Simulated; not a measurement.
Input (wB97X-V/def2-TZVPD):

Input for the program:
```yaml
crystal:
  periodic: [false, false, false]
  atoms:
    - {symbol: C, position_ang: [1.77266107, -0.37781212, -0.49450895]}
    - {symbol: C, position_ang: [0.75415030, 0.13518868, 0.14209872]}
    - {symbol: C, position_ang: [-0.63467885, 0.52320556, -0.14689305]}
    - {symbol: O, position_ang: [-1.59865302, -0.16560758, 0.63956197]}
    - {symbol: H, position_ang: [1.70582914, -0.64171866, -1.55330630]}
    - {symbol: H, position_ang: [2.72839307, -0.56327827, -0.01555826]}
    - {symbol: H, position_ang: [-0.82259592, 0.36711080, -1.22491929]}
    - {symbol: H, position_ang: [-0.78728566, 1.58516023, 0.05564792]}
    - {symbol: H, position_ang: [-1.38791152, -1.10590630, 0.61745988]}
basis:
  gaussian:
    orbitals: def2-TZVPD
hamiltonian:
  xc: {name: wB97X-V}
magnetization: {spin_polarized: true, initial_magnetization: 1}
output: {forces: true}
```

Output:

```
Functional definition: wB97X-V
integrals: 0.11 GiB planned
961 factors; their error is unknown
integrals: 0.15 GiB planned
373 factors; integrals over basis functions are off by at most 1.1e-5 eV
mean field: 1.53 GiB planned
mean field evaluation 1: about -5232.8322 eV, gradient 3.2e1 eV
mean field evaluation 2: about -5234.3274 eV, gradient 2.8e1 eV
mean field evaluation 4: about -5236.8051 eV, gradient 1.3e0 eV
mean field evaluation 8: about -5236.8312 eV, gradient 1.0e-1 eV
mean field evaluation 16: about -5236.8132 eV, gradient 1.7e-3 eV
mean field -5236.81317287 eV, -192.4493344633 hartree, gradient 5.8e-5 eV, S^2 0.759229; 0 other end points of the search recorded, 0 dependent functions left out
the calculation of the forces begins
reference -5236.81317120 eV, -192.4493344020 hartree; 16, 15 occupied and 180, 181 virtual orbitals, 961 factors
Total energy: -5236.81317120 eV, -192.4493344020 hartree
Atom 0 at     1.772661    -0.377812    -0.494509 Å, force     0.025138    -0.021586    -0.060662 eV/Å
Atom 1 at     0.754150     0.135189     0.142099 Å, force     0.144886    -0.049327     0.126720 eV/Å
Atom 2 at    -0.634679     0.523206    -0.146893 Å, force    -0.287834     0.007138    -0.017938 eV/Å
Atom 3 at    -1.598653    -0.165608     0.639562 Å, force     0.113023    -0.024362    -0.067570 eV/Å
Atom 4 at     1.705829    -0.641719    -1.553306 Å, force    -0.042570    -0.001770    -0.049938 eV/Å
Atom 5 at     2.728393    -0.563278    -0.015558 Å, force     0.062696     0.002762     0.062496 eV/Å
Atom 6 at    -0.822596     0.367111    -1.224919 Å, force    -0.006454    -0.022385    -0.011579 eV/Å
Atom 7 at    -0.787286     1.585160     0.055648 Å, force     0.009369     0.059246     0.013923 eV/Å
Atom 8 at    -1.387912    -1.105906     0.617460 Å, force    -0.018254     0.050284     0.004548 eV/Å
Dipole moment:     0.207063    -0.145418    -0.302530 e Å
```

It need not be the lowest isomer of its formula.
